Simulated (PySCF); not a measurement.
Br3Si, SMILES Br[Si](Br)Br, multiplicity 2. Geometry: PBE-D3(BJ)/def2-SVP. The isomer is the one that the SMILES or the coordinates give; other isomers of the formula were not compared.

The numbers are results of PySCF 2.14.0 with PBE-D3(BJ)/def2-SVP, not measurements.

Harmonic wavenumbers (cm⁻¹): 93, 94, 148, 328, 452, 452. Rotational constants (GHz): 0.9118, 0.9118, 0.4673; symmetry number 3.

**Question.** Work out the zero-point energy and the ideal-gas rigid-rotor harmonic-oscillator thermochemistry at 298.15 K and 1 atm.

**Answer.** ZPE = ½ Σ hcν = ½ × 1567 cm⁻¹ = 2.24 kcal/mol. H − E(el) = 6.52 kcal/mol. Entropy in cal/(mol K): translation 42.65, rotation 28.91, vibration 12.72, spin 1.38, total 85.66. G − E(el) = -19.01 kcal/mol. Cp = 18.09 cal/(mol K). Modes under 150 cm⁻¹ make the vibrational entropy uncertain.
